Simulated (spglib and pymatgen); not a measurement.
```cif
data_H4Mn4O40P12Rb4
_chemical_formula_sum 'Rb4 Mn4 H4 P12 O40'
_space_group_name_H-M_alt 'C2/c'
_space_group_IT_number 15
_space_group_name_Hall '-C 2yc'
_cell_length_a 12.40916
_cell_length_b 8.48191
_cell_length_c 9.26693
_cell_angle_alpha 90.000
_cell_angle_beta 109.485
_cell_angle_gamma 90.000
loop_
_atom_site_label
_atom_site_type_symbol
_atom_site_symmetry_multiplicity
_atom_site_Wyckoff_symbol
_atom_site_fract_x
_atom_site_fract_y
_atom_site_fract_z
_atom_site_occupancy
Rb1 Rb 4 e 0.00000 0.43850 0.25000 1
Mn1 Mn 4 c 0.25000 0.25000 0.00000 1
H1 H 4 d 0.25000 0.25000 0.50000 1
P1 P 4 e 0.00000 0.13000 0.75000 1
P2 P 8 f 0.20630 0.06190 0.29390 1
O1 O 8 f 0.43330 0.27920 0.10910 1
O2 O 8 f 0.25980 0.10940 0.17470 1
O3 O 8 f 0.08300 0.01260 0.69880 1
O4 O 8 f 0.21680 0.43290 0.10590 1
O5 O 8 f 0.18010 0.19840 0.38560 1
```

Problem. Decompose the zone-centre vibrations into irreducible representations and say which are IR or Raman active.

Solution. Point group 2/m, 32 atoms in the primitive cell, 96 modes. Γ = 20Ag + 22Bg + 26Au + 28Bu. Acoustic: Au + 2Bu. IR active: 25Au + 26Bu. Raman active: 20Ag + 22Bg. Silent: none. (Labels as in phonopy's character tables, standard setting.)

Coordinates from mp-24609 of the Materials Project (computed, not measured). By spglib and pymatgen, symprec 0.01 Å.
